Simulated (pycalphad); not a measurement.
Computed with pycalphad from the COST 507 light-alloy database (1999), at 1 atm. These are 1990s assessments: newer ones move some temperatures and phases. Phase fractions are per mole of atoms.

Q: Give the equilibrium state of Al-8.06Sn-1.6Zn (at.%) at 660 K.

A: fcc, fraction 0.906, with 0.04 Sn, 1.3 Zn at.%; liquid, fraction 0.094, with 85.5 Sn, 4.2 Zn at.%.

Q: Give the equilibrium state of Al-8.06Sn-1.6Zn (at.%) at 440 K.

A: 
```
T = 440.00 K, P = 101325 Pa, N = 1 mol of atoms
G = -14195 J/mol, H = 3856 J/mol, S = 41.03 J/(mol K)  (SER reference)
chemical potentials (J/mol): Al -13246, Sn -23359, Zn -21652
phase             fraction      x(Al)      x(Sn)      x(Zn)
FCC_A1              0.9189     0.9828   7.64e-06     0.0172
BCT_A5              0.0811     0.0043     0.9932     0.0025
```

FCC_A1 is fcc; BCT_A5 is bct (Sn).
